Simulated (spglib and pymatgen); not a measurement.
La₂ZnIrO₆: a form to analyse

Space group P2₁/c (No. 14); a = 5.5902 Å, b = 5.8229 Å, c = 9.7279 Å, α = γ = 90.00°, β = 124.98°

```tsv
atom	site	symmetry	x	y	z
La	4e	1	0.2660	0.0595	0.2510
Zn	2b	-1	0.5000	0.5000	0.5000
Ir	2c	-1	0.0000	0.0000	0.5000
O	4e	1	0.1507	0.4719	0.2465
O	4e	1	0.3472	0.3022	0.0502
O	4e	1	0.2421	0.7911	0.0519
```

Q: With the formal charges La +3, Zn +2, Ir +4, O -2, give the electrostatic site potentials and the Ewald energy per formula unit.

A: Ewald energy -329.46 eV per La2ZnIrO6 (-31788 kJ/mol). Potentials: La (4e) -28.34 V, Zn (2b) -27.34 V, Ir (2c) -42.18 V, O (4e at 0.151, 0.472, 0.247) 22.29 V, O (4e at 0.347, 0.302, 0.050) 22.06 V, O (4e at 0.242, 0.791, 0.052) 22.02 V (zero of potential: the cell average). This is the point-charge term alone, without repulsion, polarisation or covalency.

Coordinates from mp-6152 of the Materials Project (computed, not measured). (spglib and pymatgen; tolerance 0.01 Å.)
